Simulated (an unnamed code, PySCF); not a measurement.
Bond stretch in NaH, singlet.

Methods: UKS-B3LYP/LANL2DZ = PySCF with unrestricted B3LYP/LANL2DZ, with its core potentials past Ne; FCI = full CI/cc-pVTZ, frozen core in the unnamed code.

Energies relative to the lowest point of each curve near equilibrium, in kJ/mol:

```
R / Å  UKS-B3LYP/LANL2DZ
-----  -----------------
1.41               117.9
1.64                28.3
1.68                20.2
1.84                 2.3
2.00                 0.8
2.06                 3.1
2.36                27.5
2.57                51.2
2.86                86.0
3.47               138.4
4.17               168.8
7.59               190.4
```

### Question
Estimate the FCI values at these points.

### Answer
1.41: 108.4; 1.64: 24.5; 1.68: 17.2; 1.84: 1.7; 2.00: 1.2; 2.06: 3.5; 2.36: 27.1; 2.57: 49.3; 2.86: 80.9; 3.47: 136.4; 4.17: 169.6; 7.59: 183.2 (kJ/mol).

The unrestricted determinant behind UKS-B3LYP/LANL2DZ is spin-contaminated at 2.86 to 7.59 Å (<S²> up to 1.0, against 0.00 for a pure singlet).
